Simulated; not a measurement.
Pulling on the C2–F1 bond in CHF3 (SMILES FC(F)F) (multiplicity 1 held, fragments rigid). Energies count from the point at 1.340 Å.
Geometry at that point (charge 0, multiplicity 1):
```xyz
5

F      1.1139    -0.5853    -0.1025
C      0.0064     0.0274     0.3383
F     -1.0586    -0.6859    -0.0532
F     -0.0626     1.2401    -0.2281
H      0.0270     0.1155     1.4248
```

Signs of static correlation in cc-pVDZ, from runs.

```csv
R (Å),T1 of restricted CCSD,⟨S²⟩ of UHF,largest double amplitude of restricted CCSD
1.072,0.010,0.000,0.034
1.206,0.011,0.000,0.023
1.340,0.011,0.000,0.031
1.474,0.012,0.000,0.028
1.608,0.013,0.000,0.046
1.809,0.016,0.120,0.111
2.010,0.021,0.629,0.170
2.345,0.035,0.901,[?]
2.680,0.056,0.975,0.417
3.083,0.082,1.000,[?]
3.619,0.105,1.007,0.887
4.289,0.114,1.007,1.026
```

**Question.** Complete the blanks.

**Answer.** 
- 2.345, largest double amplitude of restricted CCSD: 0.272
- 3.083, largest double amplitude of restricted CCSD: 0.638

Doubts at one or more of the structures used: a restricted determinant that unrestricted orbitals would lower (R-CCSD(T)/cc-pVDZ); other coupled-cluster roots lie near (R-CCSD(T)/cc-pVDZ); T1 above 0.05 (R-CCSD(T)/cc-pVDZ, U-CCSD(T)/cc-pVDZ); a spin-contaminated determinant (U-CCSD(T)/cc-pVDZ).
